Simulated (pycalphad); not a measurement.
**Freezing of Al-Zn alloys with rising Zn**

Source of the numbers: pycalphad with the COST 507 light-alloy database (1999); pressure 1 atm. The data set is of 1999 and partly superseded. Phase fractions are per mole of atoms.

Scheil-Gulliver runs (no diffusion in the solid, steps of 2 K) beside full equilibrium.

| alloy | liquidus (°C) | Scheil, half solid (°C) | Scheil, 80 % solid (°C) | Scheil, invariant end (°C) | liquid left at that end | equilibrium solidus (°C) |
|---|---|---|---|---|---|---|
| Al-13.58Zn (at.%) | 612 | 590 | 550 | 381 | 0.03 | 551 |
| Al-20.37Zn (at.%) | [?] | [?] | [?] | 381 | [?] | [?] |
| Al-40.74Zn (at.%) | 537 | 483 | at the invariant end | 381 | 0.21 | 444 |

### Question
Complete the blanks.

### Answer

- Al-20.37Zn (at.%), liquidus (°C): 591
- Al-20.37Zn (at.%), Scheil, half solid (°C): 562
- Al-20.37Zn (at.%), Scheil, 80 % solid (°C): 505
- Al-20.37Zn (at.%), liquid left at that end: 0.07
- Al-20.37Zn (at.%), equilibrium solidus (°C): 507
